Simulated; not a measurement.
Input:

Input for the program:
```yaml
crystal:
  periodic: [false, false, false]
  atoms:
    - {symbol: C, position_ang: [2.57584917, 0.08599120, -0.26287222]}
    - {symbol: C, position_ang: [1.25452401, 0.74798419, -0.38534816]}
    - {symbol: C, position_ang: [0.06742761, -0.18655414, -0.13070489]}
    - {symbol: C, position_ang: [-1.27206353, 0.52241310, -0.31579495]}
    - {symbol: C, position_ang: [-2.47308309, -0.40557879, -0.16867567]}
    - {symbol: O, position_ang: [0.16310535, -0.79884704, 1.15751809]}
    - {symbol: H, position_ang: [2.69683397, -0.76596817, 0.39045632]}
    - {symbol: H, position_ang: [3.45278281, 0.50938304, -0.73186918]}
    - {symbol: H, position_ang: [1.14575198, 1.20739824, -1.37375926]}
    - {symbol: H, position_ang: [1.17417493, 1.58900655, 0.32798337]}
    - {symbol: H, position_ang: [0.12654726, -1.02709307, -0.82794446]}
    - {symbol: H, position_ang: [-1.33613303, 1.33924337, 0.41368004]}
    - {symbol: H, position_ang: [-1.28268869, 0.99417315, -1.30303106]}
    - {symbol: H, position_ang: [-2.47031664, -0.89344270, 0.80606860]}
    - {symbol: H, position_ang: [-3.41044684, 0.14283004, -0.27531141]}
    - {symbol: H, position_ang: [-2.45541012, -1.18855513, -0.93040743]}
    - {symbol: H, position_ang: [0.13813667, -0.10173213, 1.82436504]}
basis:
  gaussian:
    orbitals: def2-TZVPD
hamiltonian:
  xc: {name: r2SCAN0}
magnetization: {spin_polarized: true, initial_magnetization: 1}
output: {forces: true}
```

Q: Predict the final energy.

A: -272.23400 Eh (r2SCAN0/def2-TZVPD). The basis has 324 functions.

It need not be the lowest isomer of its formula.
